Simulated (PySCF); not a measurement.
Gas-phase reaction: GeH4 + 2 Ge2O2 + 4 F2 = Ge(OH)4 + 4 GeF2

Method: PySCF energies (xtb for GFN2) plus ideal-gas RRHO corrections (1 bar). † marks an energy on the PBE0/def2-TZVP geometry and frequencies; other levels use their own. All species are closed-shell singlets. Ge: all electrons, no relativistic terms. Ge2O2, Ge(OH)4: computed as isolated molecules; such fragments, hydroxides, amides, oligomers or adducts are transient or little studied in the gas.

PBE0/def2-TZVP gives ΔH°(298 K) = -2613 kJ.

**Question.** What do PBE0/def2-SVP†, r2SCAN/def2-TZVP†, GFN2-xTB give?

**Answer.** PBE0/def2-SVP†: -2562 kJ; r2SCAN/def2-TZVP†: -2618 kJ; GFN2-xTB: -2569 kJ. For scale, ΔH°(298 K) is -2613 kJ at this level, -2642 kJ at ωB97M-V/def2-TZVP†, and runs from -2858 to -2450 kJ over the 20 levels computed († marks an energy on the PBE0/def2-TZVP geometry).
